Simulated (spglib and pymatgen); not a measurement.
Total pair distribution g(r) of the ideal crystal, all pairs weighted alike, broadened by a Gaussian of σ = 0.08 Å:

(r (Å), g(r)): (2.0, 0.00); (2.1, 0.02); (2.2, 0.49); (2.3, 2.53); (2.4, 2.76); (2.5, 0.63); (2.6, 0.03); (2.7, 0.00); (2.8, 0.00); (2.9, 0.00); (3.0, 0.00); (3.1, 0.17); (3.2, 2.27); (3.3, 6.37); (3.4, 3.75); (3.5, 0.46); (3.6, 0.01); (3.7, 0.00); (3.8, 0.01); (3.9, 0.21); (4.0, 1.79); (4.1, 3.17); (4.2, 1.17); (4.3, 0.09); (4.4, 0.01); (4.5, 0.12); (4.6, 0.85); (4.7, 1.53); (4.8, 0.68); (4.9, 0.07); (5.0, 0.03); (5.1, 0.67); (5.2, 3.08); (5.3, 3.23); (5.4, 0.76); (5.5, 0.04); (5.6, 0.00); (5.7, 0.00); (5.8, 0.00); (5.9, 0.00); (6.0, 0.12)

Problem. Pick the candidate that matches the pair distribution.
(A) SrCuSi, P-6m2 (No. 187), a = b = 4.0896 Å, c = 4.6679 Å, α = β = 90.00°, γ = 120.00°
(B) Sr2Cu3O5, Immm (No. 71), a = 3.4597 Å, b = 3.9516 Å, c = 18.6989 Å, α = β = γ = 90.00°
(C) Sr2Cu2O5, Pbam (No. 55), a = 5.4755 Å, b = 10.8909 Å, c = 3.7110 Å, α = β = γ = 90.00°
(D) SrCu9Si4, I4/mcm (No. 140), a = b = 8.1552 Å, c = 11.6244 Å, α = β = γ = 90.00°

Solution. A, SrCuSi, P-6m2 (No. 187), a = b = 4.0896 Å, c = 4.6679 Å, α = β = 90.00°, γ = 120.00°

Other candidates: Sr2Cu2O5, DFT-relaxed, Materials Project mp-21129; SrCu9Si4, DFT-relaxed, Materials Project mp-11142; Sr2Cu3O5, DFT-relaxed, Materials Project mp-5700.

Coordinates from mp-1218268 of the Materials Project (computed, not measured). Analysis: spglib and pymatgen, 0.01 Å.
